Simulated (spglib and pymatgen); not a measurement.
# K2BrCl structure problem

An unreduced description of a crystal follows.

```xyz
4
Lattice="0.0000 0.0000 22.3993 4.5613 0.0000 0.0000 2.2806 1.3167 -14.9329" Properties=species:S:1:pos:R:3 pbc="T T T"
Br     1.9374     1.0379    -7.5399
Cl     1.9374     1.0379     3.6597
K      1.9374     1.0379    -2.0254
K      1.9374     1.0379     9.3449
```

Determine the space group and list the independent atoms.

Trigonal, point group -3m, Pearson symbol hR4; the primitive cell holds 4 atoms. Sites, in one of the equivalent choices of origin:

Space group R-3m, hexagonal axes (No. 166); a = b = 4.561 Å, c = 22.399 Å, α = β = 90.00°, γ = 120.00°

```tsv
atom	site	symmetry	x	y	z
K	6c	3m	0.0000	0.0000	0.2538
Br	3b	-3m	0.0000	0.0000	0.5000
Cl	3a	-3m	0.0000	0.0000	0.0000
```

Coordinates from mp-1223648 of the Materials Project (computed, not measured). By spglib and pymatgen, symprec 0.01 Å.
